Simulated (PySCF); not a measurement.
Precursor series Cd N(CH3)2-Br. Gas-phase values, no solvent. One relaxed conformer stands for each flexible species; it need not be the lowest.

The HOMO–LUMO gap from two functionals at the same geometries (TPSS-D3(BJ)/def2-SVP), both in PySCF: PBE-D3(BJ)/def2-TZVP and TPSSh-D3(BJ)/def2-TZVP. 

```json
[
 {"species": "0 of 2 N(CH3)2 replaced by Br ([Cd(N(CH3)2)2])", "TPSSh-D3(BJ)/def2-TZVP (eV)": "3.86"},
 {"species": "1 of 2 N(CH3)2 replaced by Br ([Cd(N(CH3)2)(Br)])", "TPSSh-D3(BJ)/def2-TZVP (eV)": "3.51"},
 {"species": "2 of 2 N(CH3)2 replaced by Br ([Cd(Br)2])", "TPSSh-D3(BJ)/def2-TZVP (eV)": "4.96"}
]
```

Question: What does PBE-D3(BJ)/def2-TZVP give for each?

Answer: 
- 0 of 2 N(CH3)2 replaced by Br ([Cd(N(CH3)2)2]): 2.83
- 1 of 2 N(CH3)2 replaced by Br ([Cd(N(CH3)2)(Br)]): 2.49
- 2 of 2 N(CH3)2 replaced by Br ([Cd(Br)2]): 3.90
Over these rows, drawn at random from the members with no instability flagged (it was tested for open shells, ions and some series alone), PBE minus TPSSh-D3(BJ): mean -1.04 eV, from -1.06 eV to -1.02 eV.
